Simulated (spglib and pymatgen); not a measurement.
Space group P6₃/mmc (No. 194); a = b = 8.208 Å, c = 7.826 Å, α = β = 90.00°, γ = 120.00°

```
atom  site  symmetry       x       y       z
----  ----  --------  ------  ------  ------
Ho      6h       mm2  0.5123  0.0247  0.2500
Ho      2b      -6m2  0.0000  0.0000  0.2500
Si     12k       .m.  0.1655  0.3311  0.0035
Pd      4f       3m.  0.3333  0.6667  0.0442
```

Decompose the zone-centre vibrations into irreducible representations and say which are IR or Raman active.

Point group 6/mmm, 24 atoms in the primitive cell, 72 modes. Γ = 4A1g + 2A2g + 5B1g + B2g + 5E1g + 7E2g + A1u + 5A2u + 2B1u + 4B2u + 7E1u + 5E2u. Acoustic: A2u + E1u. IR active: 4A2u + 6E1u. Raman active: 4A1g + 5E1g + 7E2g. Silent: 2A2g + 5B1g + B2g + A1u + 2B1u + 4B2u + 5E2u. (Labels as in phonopy's character tables, standard setting.)

State what symmetry allows for the dielectric, piezoelectric and elastic tensors.


| Quantity | Value |
|---|---|
| Point group | 6/mmm |
| Centre of inversion | yes |
| Chiral (Sohncke) group | no |
| Spontaneous polarisation | forbidden |
| Dielectric tensor | 2 independent; non-zero ε11, ε22, ε33 |
| Piezoelectric tensor | all zero |
| Elastic tensor | 5 independent; non-zero C11, C12, C13, C22, C23, C33, C44, C55, C66 |

(Cartesian frame: a along x, b in the xy plane; Voigt indices.)

The structure is the DFT-relaxed one (GGA, GGA+U or r2SCAN) of Materials Project entry mp-1212362. Worked out with spglib and pymatgen to 0.01 Å.
